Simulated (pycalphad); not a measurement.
Computed with pycalphad from the COST 507 light-alloy database (1999), at 1 atm. The data set is of 1999 and partly superseded.

# Zn-93.87Sn (wt.%): equilibrium cooling sequence

| T (K) | phases above | phases below |
|---|---|---|
| 478.1 | liquid | bct (Sn) + liquid |
| 471.7 | bct (Sn) + liquid | bct (Sn) + hcp (Zn) |

Changes were sought between steps of 25 K, so a narrower field can be missed.
